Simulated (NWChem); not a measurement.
```json
[
 {"": "A", "SMILES": "CBC", "formula": "C2H7B", "geometry optimised at": "B3LYP/6-31G* (spherical d)"},
 {"": "B", "SMILES": "[TiH4]", "formula": "TiH4", "geometry optimised at": "PBE0/def2-SVP"},
 {"": "C", "SMILES": "F[Si]1(F)N=CO1", "formula": "CHF2NOSi", "geometry optimised at": "PBE0/def2-SVP"},
 {"": "D", "SMILES": "C#C[C@@H](F)CBr", "formula": "C4H4BrF", "geometry optimised at": "PBE0/def2-SVP"}
]
```

Rank by dipole moment, lowest first, as NWChem gives it at B3LYP/def2-SVP. Flexible species stand in one conformer each, which need not be the lowest.

B (0.00 D), A (0.43 D), C (1.15 D), D (2.56 D)
